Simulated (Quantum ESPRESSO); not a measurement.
Field gradients of Cs2NaScBr6 from PBE PAW (JTH datasets; density from pw.x of a modified build of Quantum ESPRESSO, gradients reconstructed from it by a script), 30 Ha, k-mesh 4×4×4 through Γ:

```yaml
crystal:
  lattice:
    - [0.00000, 5.63750, 5.63750]
    - [5.63750, 0.00000, 5.63750]
    - [5.63750, 5.63750, 0.00000]
  atoms:
    - { symbol: Cs, position: [0.75000, 0.75000, 0.75000] }
    - { symbol: Cs, position: [0.25000, 0.25000, 0.25000] }
    - { symbol: Na, position: [0.50000, 0.50000, 0.50000] }
    - { symbol: Sc, position: [0.00000, 0.00000, 0.00000] }
    - { symbol: Br, position: [0.76317, 0.23683, 0.23683] }
    - { symbol: Br, position: [0.23683, 0.76317, 0.76317] }
    - { symbol: Br, position: [0.23683, 0.76317, 0.23683] }
    - { symbol: Br, position: [0.76317, 0.23683, 0.76317] }
    - { symbol: Br, position: [0.23683, 0.23683, 0.76317] }
    - { symbol: Br, position: [0.76317, 0.76317, 0.23683] }
```
Geometry: a computed entry of the Materials Project; it was not checked against measured cells. It is Cs2NaScBr6 in Fm-3m; whether this form has been observed was not checked. Stability against distortions was not tested. The run has no spin polarisation.

Vzz is the sum of three terms, each taken along its main axis: the smooth valence density, the ions (nucleus and frozen core) with the augmentation charges of all other spheres, and the all-electron minus smooth density in the atom's own sphere. The split hangs on the datasets.  Cores are frozen. Against all-electron runs on small test molecules, this scheme's |Vzz| missed by −5 % on Br.

| site | smooth valence density | ions and other spheres | own sphere | Vzz (a.u.) |
|---|---|---|---|---|
| Br (atoms 5, 6, 7, 8, 9, 10) | -0.121 | 0.156 | … | … |

What belongs in the gaps?


- Br (atoms 5, 6, 7, 8, 9, 10), own sphere: 1.398
- Br (atoms 5, 6, 7, 8, 9, 10), Vzz (a.u.): 1.433
